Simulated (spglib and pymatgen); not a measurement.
```cif
data_Ag3Lu3O6
_chemical_formula_sum 'Lu3 Ag3 O6'
_space_group_name_H-M_alt 'R-3m :H'
_space_group_IT_number 166
_space_group_name_Hall '-R 3 2"'
_cell_length_a 3.37360
_cell_length_b 3.37360
_cell_length_c 18.58989
_cell_angle_alpha 90.000
_cell_angle_beta 90.000
_cell_angle_gamma 120.000
loop_
_atom_site_label
_atom_site_type_symbol
_atom_site_symmetry_multiplicity
_atom_site_Wyckoff_symbol
_atom_site_fract_x
_atom_site_fract_y
_atom_site_fract_z
_atom_site_occupancy
Lu1 Lu 3 b 0.00000 0.00000 0.50000 1
Ag1 Ag 3 a 0.00000 0.00000 0.00000 1
O1 O 6 c 0.00000 0.00000 0.11110 1
```

Question: With the formal charges Lu +3, Ag +1, O -2, give the electrostatic site potentials and the Ewald energy per formula unit.

Answer: Ewald energy -97.63 eV per LuAgO2 (-9420 kJ/mol). Potentials: Lu (3b) -31.94 V, Ag (3a) -11.42 V, O (6c) 22.01 V (zero of potential: the cell average). This is the point-charge term alone, without repulsion, polarisation or covalency.

Coordinates from mp-1018025 of the Materials Project (computed, not measured). (spglib and pymatgen; tolerance 0.01 Å.)
